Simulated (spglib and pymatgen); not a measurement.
```
CaZn
1.0
    3.64868     0.00000     0.00000
    0.00000     3.64868     0.00000
    0.00000     0.00000     3.64868
Ca Zn
1 1
Direct
  0.00000   0.00000   0.00000
  0.50000   0.50000   0.50000
```

Q: Give the reciprocal lattice vectors (with 2π) and the volume of the Brillouin zone.

A: rows in 1/Å:
```
1.7220  0.0000  0.0000
0.0000  1.7220  0.0000
0.0000  0.0000  1.7220
```

Zone volume 5.107 Å⁻³.

Q: Reduce the Γ-centred 6×6×6 Monkhorst–Pack mesh by symmetry and time reversal: how many points are left?

A: 20 of 216.

Q: Which high-symmetry points and path would a band plot use?

A: This is not unique; one that fits is the path of Hinuma et al. (seekpath, lattice type cP2): Γ–X, X–M, M–Γ, Γ–R, R–X, R–M.

| point | k1 | k2 | k3 |
|---|---|---|---|
| Γ | 0.0000 | 0.0000 | 0.0000 |
| X | 0.0000 | 0.5000 | 0.0000 |
| M | 0.5000 | 0.5000 | 0.0000 |
| R | 0.5000 | 0.5000 | 0.5000 |

Coordinates from mp-1039147 of the Materials Project (computed, not measured). Worked out with spglib and pymatgen to 0.01 Å.
